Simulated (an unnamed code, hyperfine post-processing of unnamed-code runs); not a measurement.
# Li2FePO5: working out a paramagnetic 7Li shift

A spin-polarised calculation (DFT, r2SCAN, plane-wave PAW, default files (PAW set soft_2), collinear spin, scalar-relativistic; the unnamed code) with all Fe moments parallel (S = 2.5 each) puts a spin density ρ↑ − ρ↓ of 0.006271 e/Å³, counted along the moments, at one Li nucleus (4 Fe through links of 91° (4) and 109° (2)). Take g = 2, spin-only moments and Θ = 0 K (a pure Curie law); γ/2π of 7Li is 16.5483 MHz/T.

**Task.** Find the contact field, the hyperfine constant and the contact shift at 330 K and 400 K, supposing that the crystal is a paramagnet with these local moments at both.

1. A spin density ρ_s carries a moment density μB ρ_s, and the contact field is B_c = (2μ₀/3) μB ρ_s. For 1 e/Å³ that is 7.769 T, so B_c = 0.04872 T.

2. With H = A S·I summed over the ions, A = γB_c/(2πS) = 16.5483 × 0.04872 / 2.5 = 0.322 MHz.

3. In a field B0 the paramagnet reaches only a fraction of saturation, M/M_sat = g μB (S + 1) B0 / [3 k_B (T − Θ)]. At 330 K this is 4.7495e-03 per tesla, or 4.46 % at 9.4 T.

4. The shift is that fraction of B_c over B0, so B0 drops out: δ = 0.04872 × 4.7495e-03 × 10⁶ = 231 ppm at 330 K.

5. At 400 K it scales by (330 − Θ)/(400 − Θ) = 0.825, to 191 ppm.

6. The sign says that the spin at the nucleus is parallel to the Fe moments, as where half-filled orbitals delocalise onto the site. Over this level and the 2 others of the session's ladder with the same moment and an open gap (any hybrids aside), the field runs from 0.0487 to 0.106 T. Orbital and pseudocontact parts are not included.

Wall times in the study that this comes from, which may hold more runs than are used here (unnamed code, Li2FePO5, 18 atoms), all on 4 threads of Intel Xeon Platinum 8488C (Sapphire Rapids), shared host:

| run | level | k-mesh | cutoff | runs | wall time |
| --- | --- | --- | --- | --- | --- |
| relaxation of atoms and fields at the nuclei | r2SCAN, spin-polarised | 4×4×5 | 500 eV | 1 | 63 s |
| SCF and fields at the nuclei | r2SCAN, spin-polarised | 4×4×5 | 500 eV | 2 | 27 to 33 s each |
| SCF and fields at the nuclei | PBEsol, spin-polarised | 4×4×5 | 420 eV | 1 | 10 s |
| SCF and fields at the nuclei | LDA+U, spin-polarised | 4×4×5 | 420 eV | 1 | 10 s |
| SCF and fields at the nuclei (altered settings) | r2SCAN+U, spin-polarised | 5×5×6 | 500 eV | 1 | 32 s |

[Hosts, paths, dates, database ids (printed as entryN), source tags and the programs' standing remarks are cut or masked in the printed files.]
